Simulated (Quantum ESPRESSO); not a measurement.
# Collinear magnetic orders of Hf7CoO16 (HfO248 Co2 d3p31) with Quantum ESPRESSO, part 2 of 2

Does Hf7CoO16 (HfO248 Co2 d3p31) prefer parallel or opposed moments?

Quantum ESPRESSO 7.5; PBE; plane waves with GBRV 1.5 PBE potentials, no spin-orbit coupling.

So far, absolute magnetization (μB): step 2 (start 1: ferro ++) 10.1.

## Step 3: Run 2, typed as antiferro +−

Input file pw.in:

```
&CONTROL
  calculation = 'scf'
  prefix = 'pwscf'
  outdir = './tmp'
  pseudo_dir = './pseudo'
  disk_io = 'nowf'
/
&SYSTEM
  ibrav = 0
  celldm(1) = 8
  nat = 48
  ntyp = 4
  ecutwfc = 40
  ecutrho = 280
  nbnd = 245
  occupations = 'smearing'
  smearing = 'fd'
  degauss = 0.00367493
  nspin = 2
  starting_magnetization(1) = 0.1765
  starting_magnetization(2) = 0
  starting_magnetization(3) = 0
  starting_magnetization(4) = -0.1765
/
&ELECTRONS
  conv_thr = 9.6d-08
  electron_maxstep = 150
  mixing_beta = 0.3
/
ATOMIC_SPECIES
Co1    58.9332 co_pbe_v1.2.uspp.F.UPF
Hf    178.4900 hf_pbe_v1.uspp.F.UPF
O      15.9990 o_pbe_v1.2.uspp.F.UPF
Co2    58.9332 co_pbe_v1.2.uspp.F.UPF
CELL_PARAMETERS alat
   2.4174321449275    0.0000000000000    0.0000000000000
   0.0000000000000    2.4448331737346    0.0000000000000
  -0.2002908908703    0.0000000000000    1.2339035233316
ATOMIC_POSITIONS crystal
Co1     0.1377500000    0.0198500000    0.2080000000
Hf      0.3622500000    0.2698500000    0.2920000000
Hf      0.3622500000    0.4801500000    0.7920000000
Hf      0.1377500000    0.2301500000    0.7080000000
O       0.0369500000    0.1659000000    0.3466000000
O       0.4630500000    0.4159000000    0.1534000000
O       0.4630500000    0.3341000000    0.6534000000
O       0.0369500000    0.0841000000    0.8466000000
O       0.2244500000    0.3791000000    0.4800000000
O       0.2755500000    0.1291000000    0.0200000000
O       0.2755500000    0.1209000000    0.5200000000
O       0.2244500000    0.3709000000    0.9800000000
Hf      0.1377500000    0.5198500000    0.2080000000
Hf      0.3622500000    0.7698500000    0.2920000000
Hf      0.3622500000    0.9801500000    0.7920000000
Hf      0.1377500000    0.7301500000    0.7080000000
O       0.0369500000    0.6659000000    0.3466000000
O       0.4630500000    0.9159000000    0.1534000000
O       0.4630500000    0.8341000000    0.6534000000
O       0.0369500000    0.5841000000    0.8466000000
O       0.2244500000    0.8791000000    0.4800000000
O       0.2755500000    0.6291000000    0.0200000000
O       0.2755500000    0.6209000000    0.5200000000
O       0.2244500000    0.8709000000    0.9800000000
Hf      0.6377500000    0.0198500000    0.2080000000
Hf      0.8622500000    0.2698500000    0.2920000000
Hf      0.8622500000    0.4801500000    0.7920000000
Hf      0.6377500000    0.2301500000    0.7080000000
O       0.5369500000    0.1659000000    0.3466000000
O       0.9630500000    0.4159000000    0.1534000000
O       0.9630500000    0.3341000000    0.6534000000
O       0.5369500000    0.0841000000    0.8466000000
O       0.7244500000    0.3791000000    0.4800000000
O       0.7755500000    0.1291000000    0.0200000000
O       0.7755500000    0.1209000000    0.5200000000
O       0.7244500000    0.3709000000    0.9800000000
Hf      0.6377500000    0.5198500000    0.2080000000
Hf      0.8622500000    0.7698500000    0.2920000000
Co2     0.8622500000    0.9801500000    0.7920000000
Hf      0.6377500000    0.7301500000    0.7080000000
O       0.5369500000    0.6659000000    0.3466000000
O       0.9630500000    0.9159000000    0.1534000000
O       0.9630500000    0.8341000000    0.6534000000
O       0.5369500000    0.5841000000    0.8466000000
O       0.7244500000    0.8791000000    0.4800000000
O       0.7755500000    0.6291000000    0.0200000000
O       0.7755500000    0.6209000000    0.5200000000
O       0.7244500000    0.8709000000    0.9800000000
K_POINTS automatic
2 2 3 0 0 0
```

Started as:

```
> OMP_NUM_THREADS=1 mpirun -n 4 pw.x -in pw.in > pw.out
```

Output:

```text
[banner, memory and clock lines left out]
Program PWSCF v.7.5 starts

     one sub-group per band group will be used

     bravais-lattice index     =            0
     lattice parameter (alat)  =       8.0000  a.u.
     unit-cell volume          =    3733.8313 (a.u.)^3
     number of atoms/cell      =           48
     number of atomic types    =            4
     number of electrons       =       394.00
     number of Kohn-Sham states=          245
     kinetic-energy cutoff     =      40.0000  Ry
     charge density cutoff     =     280.0000  Ry
     scf convergence threshold =      9.6E-08
     mixing beta               =       0.3000
     number of iterations used =            8  plain     mixing
     Exchange-correlation= SLA  PW   PBE  PBE
                           (   1   4   3   4   0   0   0)

     celldm(1)=   8.000000  celldm(2)=   0.000000  celldm(3)=   0.000000
     celldm(4)=   0.000000  celldm(5)=   0.000000  celldm(6)=   0.000000

     crystal axes: (cart. coord. in units of alat)
               a(1) = (   2.417432   0.000000   0.000000 )
               a(2) = (   0.000000   2.444833   0.000000 )
               a(3) = (  -0.200291   0.000000   1.233904 )

     reciprocal axes: (cart. coord. in units 2 pi/alat)
               b(1) = (  0.413662 -0.000000  0.067147 )
               b(2) = (  0.000000  0.409026 -0.000000 )
               b(3) = (  0.000000  0.000000  0.810436 )

     PseudoPot. # 1 for Co read from file:
     co_pbe_v1.2.uspp.F.UPF
     Pseudo is Ultrasoft + core correction, Zval = 17.0

     PseudoPot. # 2 for Hf read from file:
     hf_pbe_v1.uspp.F.UPF
     Pseudo is Ultrasoft + core correction, Zval = 12.0

     PseudoPot. # 3 for O  read from file:
     o_pbe_v1.2.uspp.F.UPF
     Pseudo is Ultrasoft + core correction, Zval =  6.0

     PseudoPot. # 4 for Co read from file:
     co_pbe_v1.2.uspp.F.UPF
     Pseudo is Ultrasoft + core correction, Zval = 17.0

     atomic species   valence    mass     pseudopotential
     Co1              17.00    58.93320     Co( 1.00)
     Hf               12.00   178.49000     Hf( 1.00)
     O                 6.00    15.99900     O ( 1.00)
     Co2              17.00    58.93320     Co( 1.00)

     Starting magnetic structure
     atomic species   magnetization
     Co1             0.176
     Hf              0.000
     O               0.000
     Co2            -0.176

     No symmetry found

   Cartesian axes

     site n.     atom                  positions (alat units)
         1        Co1    tau(   1) = (   0.2913408   0.0485299   0.2566519  )
         2        Hf     tau(   2) = (   0.8172299   0.6597382   0.3602998  )
         3        Hf     tau(   3) = (   0.7170844   1.1738866   0.9772516  )
         4        Hf     tau(   4) = (   0.1911953   0.5626784   0.8736037  )
         5        O      tau(   5) = (   0.0199033   0.4055978   0.4276710  )
         6        O      tau(   6) = (   1.0886673   1.0168061   0.1892808  )
         7        O      tau(   7) = (   0.9885219   0.8168188   0.8062326  )
         8        O      tau(   8) = (  -0.0802422   0.2056105   1.0446227  )
         9        O      tau(   9) = (   0.4464530   0.9268363   0.5922737  )
        10        O      tau(  10) = (   0.6621176   0.3156280   0.0246781  )
        11        O      tau(  11) = (   0.5619722   0.2955803   0.6416298  )
        12        O      tau(  12) = (   0.3463076   0.9067886   1.2092255  )
        13        Hf     tau(  13) = (   0.2913408   1.2709465   0.2566519  )
        14        Hf     tau(  14) = (   0.8172299   1.8821548   0.3602998  )
        15        Hf     tau(  15) = (   0.7170844   2.3963032   0.9772516  )
        16        Hf     tau(  16) = (   0.1911953   1.7850949   0.8736037  )
        17        O      tau(  17) = (   0.0199033   1.6280144   0.4276710  )
        18        O      tau(  18) = (   1.0886673   2.2392227   0.1892808  )
        19        O      tau(  19) = (   0.9885219   2.0392354   0.8062326  )
        20        O      tau(  20) = (  -0.0802422   1.4280271   1.0446227  )
        21        O      tau(  21) = (   0.4464530   2.1492528   0.5922737  )
        22        O      tau(  22) = (   0.6621176   1.5380445   0.0246781  )
        23        O      tau(  23) = (   0.5619722   1.5179969   0.6416298  )
        24        O      tau(  24) = (   0.3463076   2.1292052   1.2092255  )
        25        Hf     tau(  25) = (   1.5000568   0.0485299   0.2566519  )
        26        Hf     tau(  26) = (   2.0259459   0.6597382   0.3602998  )
        27        Hf     tau(  27) = (   1.9258005   1.1738866   0.9772516  )
        28        Hf     tau(  28) = (   1.3999114   0.5626784   0.8736037  )
        29        O      tau(  29) = (   1.2286194   0.4055978   0.4276710  )
        30        O      tau(  30) = (   2.2973834   1.0168061   0.1892808  )
        31        O      tau(  31) = (   2.1972380   0.8168188   0.8062326  )
        32        O      tau(  32) = (   1.1284739   0.2056105   1.0446227  )
        33        O      tau(  33) = (   1.6551691   0.9268363   0.5922737  )
        34        O      tau(  34) = (   1.8708337   0.3156280   0.0246781  )
        35        O      tau(  35) = (   1.7706882   0.2955803   0.6416298  )
[...]
46        O      tau(  46) = (   1.8708337   1.5380445   0.0246781  )
        47        O      tau(  47) = (   1.7706882   1.5179969   0.6416298  )
        48        O      tau(  48) = (   1.5550236   2.1292052   1.2092255  )

     number of k points=     8  Fermi-Dirac smearing, width (Ry)=  0.0037
                       cart. coord. in units 2pi/alat
        k(    1) = (   0.0000000   0.0000000   0.0000000), wk =   0.0833333
        k(    2) = (   0.0000000   0.0000000   0.2701454), wk =   0.1666667
        k(    3) = (   0.0000000  -0.2045129   0.0000000), wk =   0.0833333
        k(    4) = (   0.0000000  -0.2045129   0.2701454), wk =   0.1666667
        k(    5) = (  -0.2068310   0.0000000  -0.0335734), wk =   0.0833333
        k(    6) = (  -0.2068310   0.0000000   0.2365719), wk =   0.1666667
        k(    7) = (  -0.2068310  -0.2045129  -0.0335734), wk =   0.0833333
        k(    8) = (  -0.2068310  -0.2045129   0.2365719), wk =   0.1666667

     Dense  grid:   295461 G-vectors     FFT dimensions: ( 108, 108,  54)

     Smooth grid:   127595 G-vectors     FFT dimensions: (  80,  80,  45)

     Check: negative core charge=   -0.000005
     Generating pointlists ...
     new r_m :   0.1980 (alat units)  1.5841 (a.u.) for type    1
     new r_m :   0.1980 (alat units)  1.5841 (a.u.) for type    2
     new r_m :   0.1980 (alat units)  1.5841 (a.u.) for type    3
     new r_m :   0.1980 (alat units)  1.5841 (a.u.) for type    4

     Initial potential from superposition of free atoms

     starting charge     363.9999, renormalised to     394.0000

     negative rho (up, down):  8.147E-01 8.147E-01
     Starting wfcs are  336 randomized atomic wfcs

     Self-consistent Calculation

     iteration #  1     ecut=    40.00 Ry     beta= 0.30
     Davidson diagonalization with overlap
     ethr =  1.00E-02,  avg # of iterations =  2.0

     negative rho (up, down):  7.918E-01 7.918E-01

     total energy              =   -3770.10490320 Ry
     estimated scf accuracy    <     254.17796860 Ry

     total magnetization       =    -0.00 Bohr mag/cell
     absolute magnetization    =     0.28 Bohr mag/cell

     iteration #  2     ecut=    40.00 Ry     beta= 0.30
     Davidson diagonalization with overlap
     ethr =  1.00E-02,  avg # of iterations =  6.9

     negative rho (up, down):  7.872E-01 7.872E-01

     total energy              =   -3733.60043439 Ry
     estimated scf accuracy    <    1843.97740123 Ry

     total magnetization       =     0.01 Bohr mag/cell
     absolute magnetization    =     0.68 Bohr mag/cell

     [... further iterations left out ...]

     iteration # 27     ecut=    40.00 Ry     beta= 0.30
     Davidson diagonalization with overlap
     ethr =  9.50E-11,  avg # of iterations =  1.9

     negative rho (up, down):  8.057E-01 8.057E-01

     total energy              =   -3862.31660441 Ry
     estimated scf accuracy    <       0.00000010 Ry

     total magnetization       =     0.00 Bohr mag/cell
     absolute magnetization    =     8.91 Bohr mag/cell

     iteration # 28     ecut=    40.00 Ry     beta= 0.30
     Davidson diagonalization with overlap
     ethr =  2.56E-11,  avg # of iterations =  2.0

     negative rho (up, down):  8.057E-01 8.057E-01

     Magnetic moment per site  (integrated on atomic sphere of radius R)
     atom   1 (R=0.198)  charge= 14.1660  magn=  2.9679
     atom   2 (R=0.198)  charge=  7.4087  magn= -0.0005
     atom   3 (R=0.198)  charge=  7.4101  magn= -0.0000
     atom   4 (R=0.198)  charge=  7.4121  magn= -0.0039
     atom   5 (R=0.198)  charge=  5.5574  magn=  0.2978
     atom   6 (R=0.198)  charge=  5.6820  magn=  0.0004
     atom   7 (R=0.198)  charge=  5.6807  magn=  0.0034
     atom   8 (R=0.198)  charge=  5.4807  magn= -0.0505
     atom   9 (R=0.198)  charge=  5.6607  magn= -0.0018
     atom  10 (R=0.198)  charge=  5.5853  magn=  0.1693
     atom  11 (R=0.198)  charge=  5.5976  magn=  0.1693
     atom  12 (R=0.198)  charge=  5.6613  magn=  0.0073
     atom  13 (R=0.198)  charge=  7.4098  magn= -0.0005
     atom  14 (R=0.198)  charge=  7.4090  magn= -0.0002
     atom  15 (R=0.198)  charge=  7.4087  magn=  0.0008
     atom  16 (R=0.198)  charge=  7.4108  magn= -0.0002
     atom  17 (R=0.198)  charge=  5.6749  magn=  0.0031
     atom  18 (R=0.198)  charge=  5.6786  magn= -0.0037
     atom  19 (R=0.198)  charge=  5.6782  magn=  0.0105
     atom  20 (R=0.198)  charge=  5.6785  magn= -0.0087
     atom  21 (R=0.198)  charge=  5.5777  magn=  0.1683
     atom  22 (R=0.198)  charge=  5.6617  magn=  0.0018
     atom  23 (R=0.198)  charge=  5.6624  magn=  0.0017
     atom  24 (R=0.198)  charge=  5.5992  magn=  0.1001
[...]
atom  33 (R=0.198)  charge=  5.6624  magn= -0.0017
     atom  34 (R=0.198)  charge=  5.5992  magn= -0.1001
     atom  35 (R=0.198)  charge=  5.5777  magn= -0.1683
     atom  36 (R=0.198)  charge=  5.6617  magn= -0.0018
     atom  37 (R=0.198)  charge=  7.4101  magn=  0.0000
     atom  38 (R=0.198)  charge=  7.4121  magn=  0.0039
     atom  39 (R=0.198)  charge= 14.1661  magn= -2.9678
     atom  40 (R=0.198)  charge=  7.4087  magn=  0.0005
     atom  41 (R=0.198)  charge=  5.6807  magn= -0.0034
     atom  42 (R=0.198)  charge=  5.4807  magn=  0.0506
     atom  43 (R=0.198)  charge=  5.5574  magn= -0.2977
     atom  44 (R=0.198)  charge=  5.6820  magn= -0.0004
     atom  45 (R=0.198)  charge=  5.5976  magn= -0.1693
     atom  46 (R=0.198)  charge=  5.6613  magn= -0.0073
     atom  47 (R=0.198)  charge=  5.6607  magn=  0.0018
     atom  48 (R=0.198)  charge=  5.5854  magn= -0.1693

     End of self-consistent calculation

     [... lines left out ...]
     the Fermi energy is    10.3679 ev

!    total energy              =   -3862.31660444 Ry
     estimated scf accuracy    <       0.00000005 Ry
     smearing contrib. (-TS)   =      -0.00238102 Ry
     internal energy E=F+TS    =   -3862.31422342 Ry

     The total energy is F=E-TS. E is the sum of the following terms:
     one-electron contribution =   -1008.48951136 Ry
     hartree contribution      =     723.09350901 Ry
     xc contribution           =   -1361.55431396 Ry
     ewald contribution        =   -2215.36390711 Ry

     total magnetization       =     0.00 Bohr mag/cell
     absolute magnetization    =     8.91 Bohr mag/cell

     convergence has been achieved in  28 iterations
```

The job ended after 69 min (4 MPI ranks of Intel Xeon at 2.50GHz (Skylake/Cascade Lake), shared host; peak memory 3.5 GiB).

Spin moment in the atom's sphere by element, in μB:

| element | atoms | mean | spread (r.m.s.) | least | largest |
| --- | --- | --- | --- | --- | --- |
| Co | 2 | 0.00 | 2.97 | -2.97 | 2.97 |
| Hf | 14 | 0.00 | 0.00 | 0.00 | 0.00 |
| O | 32 | 0.00 | 0.11 | -0.30 | 0.30 |

The atoms farthest from the mean of their element:

| atom | x, y, z (Å) | spin moment in the atom's sphere (μB) |
| --- | --- | --- |
| Co1 | 1.23, 0.21, 1.09 | 2.97 |
| Co39 | 8.15, 10.14, 4.14 | -2.97 |
| O5 | 0.08, 1.72, 1.81 | 0.30 |
| O43 | 9.30, 8.63, 3.41 | -0.30 |
| O48 | 6.58, 9.01, 5.12 | -0.17 |
| O45 | 7.01, 9.10, 2.51 | -0.17 |
| O11 | 2.38, 1.25, 2.72 | 0.17 |
| O10 | 2.80, 1.34, 0.10 | 0.17 |

This step gave:

| Quantity | Value |
| --- | --- |
| smearing term TS | 0.03240 eV |
| magnetization | 0 μB |
| absolute magnetization | 8.912 μB |
| final state | antiferromagnetic |

## Step 4: The states side by side

An order is kept where moments of 0.15 μB or more survive with the typed signs; meshes match where a doubled cell samples the same k points as the first cell.

Orders:

| start | final state | typed order kept | energy over the lowest (meV a seeded atom) | largest site moment (μB) | net moment (μB a cell of the first run) | mesh matched | CPU time (s) |
| --- | --- | --- | --- | --- | --- | --- | --- |
| ferro ++ | ferromagnetic | yes | 0 | 2.981 | 9.884 | yes | 15402 |
| antiferro +- | antiferromagnetic | yes | 9.661 | 2.968 | 0 | yes | 16478 |

## Step 5: Outcome

```
lowest state found      : ferromagnetic (from ferro ++)
largest site moment     : 2.98 μB
next state with moments : antiferromagnetic, 9.66 meV a seeded atom higher
```

**Reading.** The smearing terms TS of the orders run from 16 to 25 meV a seeded atom, so the differences would change at a smaller width: an order with a larger TS is lowered more by the smearing. This is the lowest of 2 collinear or spinless starts, no proof of the ground state. No Hubbard term acts here. In such compounds local and semilocal functionals without one often delocalise the d electrons, and can shrink or lose moments and miss the size, sign and order of the couplings. The smearing term is large for its width, so states at the Fermi level are partly filled: at this level the cell is a metal or has a gap of a few widths at most.

[Logs and program files are shortened in this print: banners, set-up blocks, solver, clock and traceback lines can be left out without a mark of their own.]

[Logs are printed without paths, hosts, clocks, repeated set-up lines and the standing remarks that a program may print on its own settings, such as how far it seeks lower states.]

[Hosts, paths, dates, database ids (printed as entryN), source tags and the programs' standing remarks are cut or masked in the printed files.]

[Where a cell is said to come from a database of computed structures, the database is the Materials Project.]
